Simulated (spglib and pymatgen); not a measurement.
Space group P-62m (No. 189); a = b = 7.792 Å, c = 3.767 Å, α = β = 90.00°, γ = 120.00°

```
atom  site  symmetry       x       y       z
----  ----  --------  ------  ------  ------
Yb      3f       m2m  0.0000  0.5989  0.0000
Sn      3g       m2m  0.7307  0.7307  0.5000
Pd      2d      -6..  0.3333  0.6667  0.5000
Pd      1a      -62m  0.0000  0.0000  0.0000
```

### Question
Generate every atomic position in the conventional cell.

### Answer
9 atoms, in fractional coordinates:

| atom | x | y | z |
|---|---|---|---|
| Yb | 0.0000 | 0.5989 | 0.0000 |
| Yb | 0.4011 | 0.4011 | 0.0000 |
| Yb | 0.5989 | 0.0000 | 0.0000 |
| Sn | 0.0000 | 0.2693 | 0.5000 |
| Sn | 0.2693 | 0.0000 | 0.5000 |
| Sn | 0.7307 | 0.7307 | 0.5000 |
| Pd | 0.3333 | 0.6667 | 0.5000 |
| Pd | 0.6667 | 0.3333 | 0.5000 |
| Pd | 0.0000 | 0.0000 | 0.0000 |

Coordinates from mp-4106 of the Materials Project (computed, not measured). (spglib and pymatgen; tolerance 0.01 Å.)
